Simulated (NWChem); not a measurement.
C4H9O, doublet; SMILES C(O)C[CH]C

```xyz
14

C      0.5372    -2.2602    -0.1559
C     -0.5464    -1.3283     0.2655
C     -0.6578     0.0575    -0.2744
C      0.3126     1.0757     0.3787
O      0.1321     2.3945    -0.0968
H      0.8106    -2.1170    -1.2241
H      1.4832    -2.1145     0.4257
H      0.2550    -3.3241    -0.0115
H     -1.1468    -1.5910     1.1534
H     -0.4473     0.0555    -1.3716
H     -1.6849     0.4605    -0.1437
H      1.3641     0.7168     0.2459
H      0.1250     1.1093     1.4724
H      0.3106     2.3802    -1.0552
```
Atoms are numbered in this order, from 1.

Results from NWChem. Spin-unrestricted. Structure relaxed at the PBE-D3(BJ)/def2-SVP, spin-unrestricted level. Not confirmed as a minimum by frequencies. No stability test was run on the SCF state. Level PBE0/def2-SVP: energy and gradient; each run changes one setting, and changes count from the defaults (medium grid, exact Coulomb integrals, symmetry on).

| setting | size of the energy change (μHa) | largest change of a gradient component (μHa/bohr) | time, defaults = 1 (rough) |
|---|---|---|---|
| defaults | < 10 | < 30 | about 1 |
| coarse grid | < 10 | 200 | about 1 |
| symmetry off | < 10 | other frame | about 1 |
| tight SCF thresholds and tolerances | < 10 | < 30 | 2 |
| Becke weights | < 10 | 50 | about 1 |
